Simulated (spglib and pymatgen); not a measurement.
## Li$_{12}$Cu$_{11}$As$_{12}$ in P3m1

```cif
data_As12Cu11Li12
_chemical_formula_sum 'Li12 Cu11 As12'
_space_group_name_H-M_alt 'P3m1'
_space_group_IT_number 156
_space_group_name_Hall 'P 3 -2"'
_cell_length_a 4.07980
_cell_length_b 4.07980
_cell_length_c 35.99459
_cell_angle_alpha 90.000
_cell_angle_beta 90.000
_cell_angle_gamma 120.000
loop_
_atom_site_label
_atom_site_type_symbol
_atom_site_symmetry_multiplicity
_atom_site_Wyckoff_symbol
_atom_site_fract_x
_atom_site_fract_y
_atom_site_fract_z
_atom_site_occupancy
Li1 Li 1 c 0.66667 0.33333 0.86850 1
Li2 Li 1 c 0.66667 0.33333 0.61600 1
Li3 Li 1 c 0.66667 0.33333 0.36450 1
Li4 Li 1 c 0.66667 0.33333 0.11350 1
Li5 Li 1 c 0.66667 0.33333 0.95460 1
Li6 Li 1 c 0.66667 0.33333 0.70190 1
Li7 Li 1 c 0.66667 0.33333 0.44890 1
Li8 Li 1 c 0.66667 0.33333 0.19850 1
Li9 Li 1 c 0.66667 0.33333 0.78700 1
Li10 Li 1 c 0.66667 0.33333 0.53370 1
Li11 Li 1 c 0.66667 0.33333 0.28280 1
Li12 Li 1 c 0.66667 0.33333 0.02950 1
Cu1 Cu 1 a 0.00000 0.00000 0.90270 1
Cu2 Cu 1 a 0.00000 0.00000 0.64990 1
Cu3 Cu 1 a 0.00000 0.00000 0.39700 1
Cu4 Cu 1 a 0.00000 0.00000 0.14530 1
Cu5 Cu 1 b 0.33333 0.66667 0.82530 1
Cu6 Cu 1 b 0.33333 0.66667 0.57370 1
Cu7 Cu 1 b 0.33333 0.66667 0.32350 1
Cu8 Cu 1 b 0.33333 0.66667 0.06380 1
Cu9 Cu 1 a 0.00000 0.00000 0.75450 1
Cu10 Cu 1 a 0.00000 0.00000 0.50160 1
Cu11 Cu 1 a 0.00000 0.00000 0.25150 1
As1 As 1 b 0.33333 0.66667 0.73810 1
As2 As 1 b 0.33333 0.66667 0.48500 1
As3 As 1 b 0.33333 0.66667 0.23460 1
As4 As 1 b 0.33333 0.66667 0.98950 1
As5 As 1 a 0.00000 0.00000 0.82940 1
As6 As 1 a 0.00000 0.00000 0.57560 1
As7 As 1 a 0.00000 0.00000 0.32430 1
As8 As 1 a 0.00000 0.00000 0.07650 1
As9 As 1 b 0.33333 0.66667 0.92140 1
As10 As 1 b 0.33333 0.66667 0.66620 1
As11 As 1 b 0.33333 0.66667 0.41370 1
As12 As 1 b 0.33333 0.66667 0.16410 1
```

Do the factor-group analysis of the Γ-point phonons.

Point group 3m, 35 atoms in the primitive cell, 105 modes. Γ = 35A1 + 35E. Acoustic: A1 + E. IR active: 34A1 + 34E. Raman active: 34A1 + 34E. Silent: none. (Labels as in phonopy's character tables, standard setting.)

The structure is the DFT-relaxed one (GGA, GGA+U or r2SCAN) of Materials Project entry mp-1224525. Worked out with spglib and pymatgen to 0.01 Å.
